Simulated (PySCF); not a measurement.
Si(F)2(Br)(Me) (CH₃BrF₂Si), SMILES Br[Si](C)(F)F. Heavy atoms are numbered as in [CH3:1][Si:2]([F:3])([F:4])[Br:5]. Hydrogens are named by the atom that carries them.

Coordinates come from a r2SCAN-D4/def2-SVP optimisation.

Calculation: PBE/pcSseg-1 in PySCF.

GIAO shieldings, no solvent; atoms alike by connectivity are averaged. δ = σ(ref) − σ: ¹³C against TMS (σ = 182.0 ppm); ²⁹Si against TMS (σ = 335.4 ppm); ¹⁹F against CFCl3 (σ = 133.6 ppm); ¹H against TMS (σ = 31.49 ppm), references at their B3LYP-D3(BJ)/def2-TZVP geometries, non-relativistic (without spin–orbit terms, shifts of atoms bonded to Cl or Br come out too high).

```csv
nucleus,atoms,count,δ (ppm)
¹³C,C1 (CH3),1,4.0
²⁹Si,Si2,1,6.0
¹⁹F,F3,2,-136.5
¹H,H on C1,3,0.92
```
